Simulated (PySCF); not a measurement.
Gas-phase reaction: Al + 3 NH₂ → AlH₃.NH₃ + 2 N

Energies from PySCF (xtb for GFN2), thermal terms from the rigid-rotor harmonic-oscillator model, ideal gas at 1 bar. † marks an energy on the PBE0/def2-TZVP geometry and frequencies; other levels use their own. MP2 and CCSD(T) freeze the core. Open shells (unrestricted): Al (multiplicity 2), NH₂ (multiplicity 2), N (multiplicity 4); the rest are closed-shell singlets. GFN2 has no spin-polarisation term. Spin-orbit splitting is ignored; it lowers the true energy and changes the entropy of Al. Adducts (AlH₃.NH₃) have no counterpoise correction, and HF, PBE, BLYP, B3LYP and PBE0 lack dispersion. AlH₃.NH₃: computed as isolated molecules; such fragments, hydroxides, amides, oligomers or adducts are transient or little studied in the gas. MP2 isn't extrapolated to the basis-set limit. CCSD(T) isn't extrapolated to the basis-set limit.

```json
[
 {"level": "BLYP/def2-TZVP†", "ΔH°(298 K), kJ": "?"},
 {"level": "CCSD(T)/def2-TZVPP†", "ΔH°(298 K), kJ": "?"},
 {"level": "GFN2-xTB", "ΔH°(298 K), kJ": "149"},
 {"level": "MP2/def2-SVP†", "ΔH°(298 K), kJ": "-91"},
 {"level": "MP2/def2-TZVPP†", "ΔH°(298 K), kJ": "-22"},
 {"level": "PBE/def2-SVP", "ΔH°(298 K), kJ": "?"},
 {"level": "PBE/def2-TZVP†", "ΔH°(298 K), kJ": "112"},
 {"level": "r2SCAN/def2-TZVP†", "ΔH°(298 K), kJ": "37"},
 {"level": "ωB97X-V/def2-TZVP†", "ΔH°(298 K), kJ": "?"}
]
```

Question: Some entries are withheld; supply them.

Answer: 
- BLYP/def2-TZVP†, ΔH°(298 K), kJ: 120
- CCSD(T)/def2-TZVPP†, ΔH°(298 K), kJ: -11
- PBE/def2-SVP, ΔH°(298 K), kJ: 69
- ωB97X-V/def2-TZVP†, ΔH°(298 K), kJ: 22
